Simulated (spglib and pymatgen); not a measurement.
## Nb3Al2N in P4₁32

Space group P4₁32 (No. 213); a = 7.063 Å, b = 7.063 Å, c = 7.063 Å, α = 90.00°, β = 90.00°, γ = 90.00°

| atom | site | symmetry | x | y | z |
|---|---|---|---|---|---|
| Al | 8c | .3. | 0.0715 | 0.0715 | 0.0715 |
| Nb | 12d | ..2 | 0.1250 | 0.2046 | 0.4546 |
| N | 4a | .32 | 0.3750 | 0.3750 | 0.3750 |

Problem. Generate every atomic position in the conventional cell.

Solution. 24 atoms, in fractional coordinates:

| atom | x | y | z |
|---|---|---|---|
| Al | 0.0715 | 0.0715 | 0.0715 |
| Al | 0.1785 | 0.8215 | 0.3215 |
| Al | 0.3215 | 0.1785 | 0.8215 |
| Al | 0.4285 | 0.9285 | 0.5715 |
| Al | 0.5715 | 0.4285 | 0.9285 |
| Al | 0.6785 | 0.6785 | 0.6785 |
| Al | 0.8215 | 0.3215 | 0.1785 |
| Al | 0.9285 | 0.5715 | 0.4285 |
| Nb | 0.0454 | 0.8750 | 0.7046 |
| Nb | 0.1250 | 0.2046 | 0.4546 |
| Nb | 0.2046 | 0.4546 | 0.1250 |
| Nb | 0.2954 | 0.5454 | 0.6250 |
| Nb | 0.3750 | 0.7954 | 0.9546 |
| Nb | 0.4546 | 0.1250 | 0.2046 |
| Nb | 0.5454 | 0.6250 | 0.2954 |
| Nb | 0.6250 | 0.2954 | 0.5454 |
| Nb | 0.7046 | 0.0454 | 0.8750 |
| Nb | 0.7954 | 0.9546 | 0.3750 |
| Nb | 0.8750 | 0.7046 | 0.0454 |
| Nb | 0.9546 | 0.3750 | 0.7954 |
| N | 0.1250 | 0.6250 | 0.8750 |
| N | 0.3750 | 0.3750 | 0.3750 |
| N | 0.6250 | 0.8750 | 0.1250 |
| N | 0.8750 | 0.1250 | 0.6250 |

Coordinates from mp-1191953 of the Materials Project (computed, not measured). By spglib and pymatgen, symprec 0.01 Å.
